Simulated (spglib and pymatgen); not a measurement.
```cif
data_Ba8O24Ru4Y4
_chemical_formula_sum 'Ba8 Y4 Ru4 O24'
_space_group_name_H-M_alt 'Fm-3m'
_space_group_IT_number 225
_space_group_name_Hall '-F 4 2 3'
_cell_length_a 8.45380
_cell_length_b 8.45380
_cell_length_c 8.45380
_cell_angle_alpha 90.000
_cell_angle_beta 90.000
_cell_angle_gamma 90.000
loop_
_atom_site_label
_atom_site_type_symbol
_atom_site_symmetry_multiplicity
_atom_site_Wyckoff_symbol
_atom_site_fract_x
_atom_site_fract_y
_atom_site_fract_z
_atom_site_occupancy
Ba1 Ba 8 c 0.25000 0.25000 0.25000 1
Y1 Y 4 a 0.00000 0.00000 0.00000 1
Ru1 Ru 4 b 0.50000 0.50000 0.50000 1
O1 O 24 e 0.00000 0.00000 0.26514 1
```

Problem. Do the factor-group analysis of the Γ-point phonons.

Solution. Point group m-3m, 10 atoms in the primitive cell, 30 modes. Γ = A1g + Eg + T1g + 2T2g + 5T1u + T2u. Acoustic: T1u. IR active: 4T1u. Raman active: A1g + Eg + 2T2g. Silent: T1g + T2u. (Labels as in phonopy's character tables, standard setting.)

Coordinates from mp-6428 of the Materials Project (computed, not measured). (spglib and pymatgen; tolerance 0.01 Å.)
